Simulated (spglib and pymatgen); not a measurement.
```
CELL_PARAMETERS angstrom
      6.93721     0.00000     0.00000
     -3.46860     6.00780     0.00000
      0.00000     0.00000     4.18279
ATOMIC_POSITIONS crystal
  Li 0.23115 0.00000 0.50000
  Li 0.76885 0.76885 0.50000
  Li 0.00000 0.23115 0.50000
  Tm 0.57470 0.00000 0.00000
  Tm 0.42530 0.42530 0.00000
  Tm 0.00000 0.57470 0.00000
  Ge 0.33333 0.66667 0.50000
  Ge 0.66667 0.33333 0.50000
  Ge 0.00000 0.00000 0.00000
```

Give it as an XYZ file.


```xyz
9
Lattice="6.9372 0.0000 0.0000 -3.4686 6.0078 0.0000 0.0000 0.0000 4.1828" Properties=species:S:1:pos:R:3 pbc="T T T"
Li     1.6035     0.0000     2.0914
Li     2.6668     4.6191     2.0914
Li    -0.8018     1.3887     2.0914
Tm     3.9868     0.0000     0.0000
Tm     1.4752     2.5551     0.0000
Tm    -1.9934     3.4527     0.0000
Ge     0.0000     4.0052     2.0914
Ge     3.4686     2.0026     2.0914
Ge     0.0000     0.0000     0.0000
```

The structure is the DFT-relaxed one (GGA, GGA+U or r2SCAN) of Materials Project entry mp-1205941. (spglib and pymatgen; tolerance 0.01 Å.)
